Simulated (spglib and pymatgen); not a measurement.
Simulated powder pattern, Co Kα, λ = 1.79026 Å (kinematic, ideal powder, no thermal factors, no anomalous dispersion; the 14 strongest lines at most, above 1 %, up to 2θ = 90°):

```json
[
 {"2θ (°)": "15.85", "I/Imax (%)": "83"},
 {"2θ (°)": "21.15", "I/Imax (%)": "42"},
 {"2θ (°)": "24.33", "I/Imax (%)": "31"},
 {"2θ (°)": "26.54", "I/Imax (%)": "47"},
 {"2θ (°)": "29.17", "I/Imax (%)": "42"},
 {"2θ (°)": "32.02", "I/Imax (%)": "45"},
 {"2θ (°)": "32.45", "I/Imax (%)": "100"},
 {"2θ (°)": "36.31", "I/Imax (%)": "25"},
 {"2θ (°)": "43.07", "I/Imax (%)": "21"},
 {"2θ (°)": "46.24", "I/Imax (%)": "52"},
 {"2θ (°)": "49.85", "I/Imax (%)": "20"},
 {"2θ (°)": "50.08", "I/Imax (%)": "15"},
 {"2θ (°)": "52.86", "I/Imax (%)": "43"},
 {"2θ (°)": "57.36", "I/Imax (%)": "23"}
]
```

Q: To which candidate does the pattern belong?
(A) KCNO, Ima2 (No. 46), a = 7.1574 Å, b = 6.1459 Å, c = 6.1759 Å, α = β = γ = 90.00°
(B) KHCO3, P-1 (No. 2), a = 3.7805 Å, b = 5.7095 Å, c = 8.0880 Å, α = 70.22°, β = 77.39°, γ = 89.98°
(C) KNd(CO3)2, Pmn2₁ (No. 31), a = 9.7549 Å, b = 6.4909 Å, c = 8.4955 Å, α = β = γ = 90.00°
(D) KH(CO2)2, P2₁/c (No. 14), a = 4.4899 Å, b = 12.9238 Å, c = 7.9903 Å, α = γ = 90.00°, β = 105.46°

A: C, KNd(CO3)2, Pmn2₁ (No. 31), a = 9.7549 Å, b = 6.4909 Å, c = 8.4955 Å, α = β = γ = 90.00°

Other candidates: KCNO, DFT-relaxed, Materials Project mp-1223463; KHCO3, DFT-relaxed, Materials Project mp-1223474; KH(CO2)2, DFT-relaxed, Materials Project mp-1203452.

Coordinates from mp-557940 of the Materials Project (computed, not measured). Analysis: spglib and pymatgen, 0.01 Å.
